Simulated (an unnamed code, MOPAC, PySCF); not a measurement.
Dissociation curve of NaH, singlet.

- RKS-CAM-B3LYP = restricted CAM-B3LYP/aug-cc-pVTZ (unnamed code)
- PM7, restricted, heats of formation (MOPAC)
- RCCSD(T) = unnamed code with CCSD(T) on RHF/aug-cc-pVTZ, frozen core
- UCCSD(T) = unnamed code with CCSD(T) on UHF/aug-cc-pVTZ, frozen core
- RKS-B3LYP/6-31G* = PySCF with restricted B3LYP/6-31G*, spherical d

Energies are in mEh, each relative to the lowest point of its own curve near equilibrium.

| R / Å | RKS-CAM-B3LYP | PM7 | RCCSD(T) | UCCSD(T) | RKS-B3LYP/6-31G* |
|---|---|---|---|---|---|
| 1.41 | 34.6 | 3.1 | 41.7 | 41.7 | 35.7 |
| 1.51 | 18.6 | 0.0 | 23.8 | 23.8 | 19.6 |
| 1.62 | 7.8 | 3.0 | 11.2 | 11.2 | 8.6 |
| 1.68 | 4.2 | 6.9 | 6.7 | 6.7 | 4.8 |
| 1.74 | 1.8 | 11.9 | 3.6 | 3.6 | 2.2 |
| 1.81 | 0.3 | 19.0 | 1.3 | 1.3 | 0.5 |
| 1.89 | 0.0 | 28.4 | 0.1 | 0.1 | 0.0 |
| 1.94 | 0.4 | 34.7 | 0.0 | 0.0 | 0.3 |
| 1.99 | 1.2 | 41.3 | 0.3 | 0.3 | 0.9 |
| 2.08 | 3.3 | 53.6 | 1.6 | 1.6 | 2.9 |
| 2.23 | 8.5 | 74.5 | 5.5 | 5.5 | 7.7 |
| 2.37 | 14.4 | 93.6 | 10.4 | 10.4 | 13.3 |
| 2.57 | 23.7 | 119.1 | 18.2 | 18.2 | 22.2 |
| 2.86 | 37.5 | 150.9 | 29.9 | 30.0 | 35.5 |
| 3.12 | 49.4 | 173.9 | 39.7 | 39.8 | 46.8 |
| 3.47 | 63.8 | 198.8 | 50.8 | 50.9 | 60.5 |
| 3.79 | 75.2 | 207.4 | 58.5 | 58.6 | 71.3 |
| 4.13 | 85.7 | 214.8 | 64.0 | 64.0 | 80.9 |
| 4.65 | 98.5 | 223.9 | 68.3 | 68.2 | 92.5 |
| 5.13 | 107.7 | 230.6 | 69.8 | 69.8 | 100.5 |
| 5.63 | 115.0 | 236.4 | 70.4 | 70.4 | 106.6 |
| 6.62 | 125.1 | 245.4 | 70.7 | 70.6 | 114.1 |
| 7.55 | 131.1 | 251.7 | 70.8 | 70.7 | 117.7 |

At the longest distance, 7.55 Å, PM7 lies highest above its minimum (251.7 mEh) and UCCSD(T) lowest (70.7 mEh).

The restricted form behind RKS-CAM-B3LYP, PM7, RKS-B3LYP/6-31G* keeps the bonding electrons paired and can't separate into open-shell fragments. With two correlated electrons CCSD is exact in the basis where it finds the lowest root (RCCSD(T), UCCSD(T)). The unrestricted determinant behind UCCSD(T) is spin-contaminated at 2.37 to 7.55 Å (<S²> up to 1.0, against 0.00 for a pure singlet).
